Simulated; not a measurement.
Dissociation curve of SMILES CC[O][V](=[O])([O]CC)[O]CC (C6H15O4V). The V1–O26 bond (V1 also carries O, O, O; O26 carries nothing else) is stretched with both fragments frozen at the PBE0/def2-SVP optimised geometry. Each curve is given relative to its own lowest point near equilibrium.

```tsv
R / Å	A	B	C	D
1.28	346.5	373.4	373.4	346.5
1.35	168.7	187.5	187.5	168.7
1.46	29.1	36.8	36.8	29.1
1.51	5.7	9.0	9.0	5.7
1.55	0.0	0.0	0.0	0.0
1.60	5.7	1.8	1.8	5.7
1.65	22.3	14.8	14.8	22.3
1.74	71.4	58.1	58.1	71.4
1.89	181.8	160.4	160.4	181.6
2.05	310.3	282.1	271.7	282.8
2.29	491.1	455.0	384.0	387.8
2.57	666.8	624.1	483.7	486.2
2.85	794.2	755.0	558.2	556.8
3.28	898.3	867.1	625.7	618.7
3.84	966.6	936.6	668.4	654.9
4.56	1006.1	977.0	688.5	665.7
```

Energies in kJ/mol.

Task: Match the curves with the methods restricted B3LYP/def2-SVP; restricted PBE0/def2-SVP; unrestricted B3LYP/def2-SVP; unrestricted PBE0/def2-SVP.

Result: A is RKS-PBE0; B is RKS-B3LYP; C is UKS-B3LYP; D is UKS-PBE0.

The unrestricted determinant behind UKS-B3LYP is spin-contaminated at 2.05 to 4.56 Å (<S²> up to 1.9, against 0.00 for a pure singlet). The unrestricted determinant behind UKS-PBE0 is spin-contaminated at 1.89 to 4.56 Å (<S²> up to 2.0, against 0.00 for a pure singlet). The restricted form behind RKS-PBE0, RKS-B3LYP keeps the bonding electrons paired and can't separate into open-shell fragments.
